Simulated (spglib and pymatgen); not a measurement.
Space group C2/m (No. 12); a = 11.976 Å, b = 3.688 Å, c = 6.405 Å, α = 90.00°, β = 106.76°, γ = 90.00°

```json
[
 {"atom": "V", "site": "4i", "symmetry": "m", "x": "0.1965", "y": "0.5000", "z": "0.2792"},
 {"atom": "V", "site": "4i", "symmetry": "m", "x": "0.3998", "y": "0.0000", "z": "0.3015"},
 {"atom": "O", "site": "4i", "symmetry": "m", "x": "0.1376", "y": "0.5000", "z": "0.0077"},
 {"atom": "O", "site": "4i", "symmetry": "m", "x": "0.2324", "y": "0.0000", "z": "0.3458"},
 {"atom": "O", "site": "4i", "symmetry": "m", "x": "0.0593", "y": "0.5000", "z": "0.3693"},
 {"atom": "O", "site": "4i", "symmetry": "m", "x": "0.1345", "y": "0.0000", "z": "0.7048"}
]
```

Problem. List all atoms of the conventional cell.

Solution. 24 atoms, in fractional coordinates:

```csv
atom,x,y,z
V,0.1965,0.5000,0.2792
V,0.3035,0.0000,0.7208
V,0.6965,0.0000,0.2792
V,0.8035,0.5000,0.7208
V,0.1002,0.5000,0.6985
V,0.3998,0.0000,0.3015
V,0.6002,0.0000,0.6985
V,0.8998,0.5000,0.3015
O,0.1376,0.5000,0.0077
O,0.3624,0.0000,0.9923
O,0.6376,0.0000,0.0077
O,0.8624,0.5000,0.9923
O,0.2324,0.0000,0.3458
O,0.2676,0.5000,0.6542
O,0.7324,0.5000,0.3458
O,0.7676,0.0000,0.6542
O,0.0593,0.5000,0.3693
O,0.4407,0.0000,0.6307
O,0.5593,0.0000,0.3693
O,0.9407,0.5000,0.6307
O,0.1345,0.0000,0.7048
O,0.3655,0.5000,0.2952
O,0.6345,0.5000,0.7048
O,0.8655,0.0000,0.2952
```

Structure: Materials Project mp-541404, relaxed with DFT. Worked out with spglib and pymatgen to 0.01 Å.
